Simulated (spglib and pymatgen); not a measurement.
The cell below is in an arbitrary setting: basis, origin, orientation and order of atoms are not standard.

```
CELL_PARAMETERS angstrom
      4.57738    -2.88081     0.75106
      7.49785     1.07376    -1.87952
     -3.40283     6.50913     6.00740
ATOMIC_POSITIONS crystal
  Ca 0.78283 0.93020 0.65076
  Ca 0.80113 0.43020 0.65270
  Ca 0.39685 0.83448 0.15270
  Ca 0.37855 0.33448 0.15076
  Mg 0.08984 0.38234 0.40173
  Mg 0.58984 0.88234 0.90173
  O  0.13680 0.59736 0.35555
  O  0.61786 0.68602 0.44670
  O  0.06684 0.66732 0.85555
  O  0.27063 0.85619 0.64366
  O  0.56182 0.07866 0.35676
  O  0.46135 0.35619 0.65980
  O  0.72522 0.57866 0.94670
  O  0.45446 0.18602 0.85676
  O  0.04288 0.16732 0.44791
  O  0.71833 0.40849 0.14366
  O  0.11284 0.09736 0.94791
  O  0.90905 0.90849 0.15980
  Re 0.08984 0.88234 0.40173
  Re 0.58984 0.38234 0.90173
```

Q: Reduce this cell to its standard setting and name the space group.

A: Monoclinic, point group 2/m, Pearson symbol mP20; the primitive cell holds 20 atoms. Sites, in one of the equivalent choices of origin:

Space group P2₁/c (No. 14); a = 5.4604 Å, b = 5.5756 Å, c = 9.4887 Å, α = γ = 90.00°, β = 125.13°

```tsv
atom	site	symmetry	x	y	z
Ca	4e	1	0.7428	0.4521	0.2510
Mg	2c	-1	0.0000	0.0000	0.5000
Re	2b	-1	0.5000	0.5000	0.5000
O	4e	1	0.3543	0.7150	0.0462
O	4e	1	0.2582	0.1963	0.0450
O	4e	1	0.1708	0.5262	0.2581
```

Structure: Materials Project mp-1227487, relaxed with DFT. Analysis: spglib and pymatgen, 0.01 Å.
